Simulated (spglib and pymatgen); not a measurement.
```yaml
crystal:
  lattice:
    - [-2.35503, 2.35503, 5.80311]
    - [2.35503, -2.35503, 5.80311]
    - [2.35503, 2.35503, -5.80311]
  atoms:
    - { symbol: Sr, position: [0.00000, 0.00000, 0.00000] }
    - { symbol: Ag, position: [0.25000, 0.75000, 0.50000] }
    - { symbol: Ag, position: [0.75000, 0.25000, 0.50000] }
    - { symbol: Sn, position: [0.37881, 0.37881, 0.00000] }
    - { symbol: Sn, position: [0.62119, 0.62119, 0.00000] }
```

### Question
Compute the reciprocal basis b1, b2, b3 (a_i·b_j = 2π δ_ij).

### Answer
rows in 1/Å:
```
0.0000  1.3340  0.5414
1.3340  0.0000  0.5414
1.3340  1.3340  0.0000
```

Zone volume 1.927 Å⁻³.

### Question
Reduce the Γ-centred 8×8×8 Monkhorst–Pack mesh by symmetry and time reversal: how many points are left?

### Answer
59 of 512.

### Question
Give a standard band path and its points in this reciprocal basis.

### Answer
This is not unique; one that fits is the path of Hinuma et al. (seekpath, lattice type tI2): Γ–X, X–P, P–N, N–Γ, Γ–M, M–S, S_0–Γ, X–R, G–M.

| point | k1 | k2 | k3 |
|---|---|---|---|
| Γ | 0.0000 | 0.0000 | 0.0000 |
| X | 0.0000 | 0.0000 | 0.5000 |
| P | 0.2500 | 0.2500 | 0.2500 |
| N | 0.0000 | 0.5000 | 0.0000 |
| M | 0.5000 | 0.5000 | -0.5000 |
| S | 0.2912 | 0.7088 | -0.2912 |
| S_0 | -0.2912 | 0.2912 | 0.2912 |
| R | -0.0823 | 0.0823 | 0.5000 |
| G | 0.5000 | 0.5000 | -0.0823 |

Coordinates from mp-7366 of the Materials Project (computed, not measured). Worked out with spglib and pymatgen to 0.01 Å.
